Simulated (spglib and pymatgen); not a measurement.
**Dy2NiSn6 in Cmmm**

Space group Cmmm (No. 65); a = 4.3261 Å, b = 22.8088 Å, c = 4.3801 Å, α = 90.00°, β = 90.00°, γ = 90.00°

```
atom  site  symmetry       x       y       z
----  ----  --------  ------  ------  ------
Dy      4j       m2m  0.5000  0.1760  0.5000
Ni      2a       mmm  0.0000  0.0000  0.0000
Sn      4j       m2m  0.5000  0.4315  0.5000
Sn      4i       m2m  0.0000  0.2066  0.0000
Sn      4i       m2m  0.0000  0.4309  0.0000
```

### Question
Decompose the zone-centre vibrations into irreducible representations and say which are IR or Raman active.

### Answer
Point group mmm, 9 atoms in the primitive cell, 27 modes. Γ = 4Ag + 4B1g + 4B3g + 5B1u + 5B2u + 5B3u. Acoustic: B1u + B2u + B3u. IR active: 4B1u + 4B2u + 4B3u. Raman active: 4Ag + 4B1g + 4B3g. Silent: none. (Labels as in phonopy's character tables, standard setting.)

Coordinates from mp-1079605 of the Materials Project (computed, not measured). Analysis: spglib and pymatgen, 0.01 Å.
